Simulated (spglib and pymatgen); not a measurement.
Simulated powder pattern, Cu Kα1, λ = 1.54056 Å (kinematic, ideal powder, no thermal factors, no anomalous dispersion; the 14 strongest lines at most, above 1 %, up to 2θ = 90°):

| 2θ (°) | I/Imax (%) |
|---|---|
| 19.19 | 23 |
| 20.41 | 22 |
| 24.28 | 23 |
| 25.90 | 22 |
| 26.65 | 64 |
| 28.25 | 19 |
| 28.28 | 53 |
| 29.16 | 64 |
| 29.55 | 58 |
| 29.59 | 100 |
| 34.34 | 22 |
| 34.67 | 18 |
| 35.00 | 23 |
| 38.94 | 27 |

To which candidate does the pattern belong?
A. Cs2CO3, P2₁/c (No. 14), a = 6.1663 Å, b = 10.3993 Å, c = 7.9888 Å, α = γ = 90.00°, β = 97.02°
B. Cs2MoO4, Pnma (No. 62), a = 8.5367 Å, b = 6.5383 Å, c = 11.6064 Å, α = β = γ = 90.00°
C. Rb2CO3, P2₁/c (No. 14), a = 5.8586 Å, b = 10.0276 Å, c = 7.4069 Å, α = γ = 90.00°, β = 98.43°
D. MnCO3, P-1 (No. 2), a = 3.8514 Å, b = 4.8673 Å, c = 6.2000 Å, α = 89.54°, β = 73.79°, γ = 89.89°

A, Cs2CO3, P2₁/c (No. 14), a = 6.1663 Å, b = 10.3993 Å, c = 7.9888 Å, α = γ = 90.00°, β = 97.02°

Other candidates: MnCO3, DFT-relaxed, Materials Project mp-1078473; Rb2CO3, DFT-relaxed, Materials Project mp-4138; Cs2MoO4, DFT-relaxed, Materials Project mp-1194312.

The structure is the DFT-relaxed one (GGA, GGA+U or r2SCAN) of Materials Project entry mp-616458. Worked out with spglib and pymatgen to 0.01 Å.
